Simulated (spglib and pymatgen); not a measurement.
# Al3Os2 in I4/mmm

Space group I4/mmm (No. 139); a = b = 3.108 Å, c = 14.141 Å, α = β = γ = 90.00°

```csv
atom,site,symmetry,x,y,z
Al,2a,4/mmm,0.0000,0.0000,0.0000
Al,4e,4mm,0.0000,0.0000,0.1958
Os,4e,4mm,0.0000,0.0000,0.3926
```

Q: Describe the stacking of atomic layers parallel to (001) and the surface mesh of an ideal cut.

A: Surface mesh 3.108 Å × 3.108 Å, angle 90.0°, area 9.66 Å². The stacking repeats (up to a lateral shift) every 7.070 Å. Layers (atoms within 0.1 Å grouped), per mesh:

```csv
layer,height (Å),atoms,gap to next (Å)
1,0.00,Al,1.25
2,1.25,Os,1.52
3,2.77,Al,1.52
4,4.29,Os,1.25
5,5.54,Al,1.53
```

Coordinates from mp-16521 of the Materials Project (computed, not measured). (spglib and pymatgen; tolerance 0.01 Å.)
